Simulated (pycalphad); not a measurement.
All values are pycalphad results on the COST 507 light-alloy database (1999) (1 atm), not direct measurements. The database dates from 1999; later assessments differ in places, in temperatures and in the compounds included. Phase fractions are per mole of atoms.

Problem. Compare equilibrium and Scheil-Gulliver solidification of Al-68.02Zn (wt.%).

Solution. Both start at the liquidus, 796 K. In full equilibrium the last liquid goes at 706 K (range 90 K), and at 690 K the alloy holds FCC_A1. With no diffusion in the solid (Scheil-Gulliver, steps of 2 K) the liquid lasts to an invariant point at 654 K (range 142 K), where the last 0.26 of it freezes; the solid then holds FCC_A1 0.81, HCP_ZN 0.19.

| last step ahead of the change, T (K) | liquid left there | liquid composition there (wt.%) | solids forming below it |
|---|---|---|---|
| 796 | 1.00 | 68.0 Zn | FCC_A1 |
| 654 | 0.26 | 94.8 Zn | FCC_A1 + HCP_ZN |
Solids once formed stay as they are in this model, so peritectic reactions do not proceed; the changes are located to one step.

FCC_A1 is fcc; HCP_ZN is hcp (Zn).
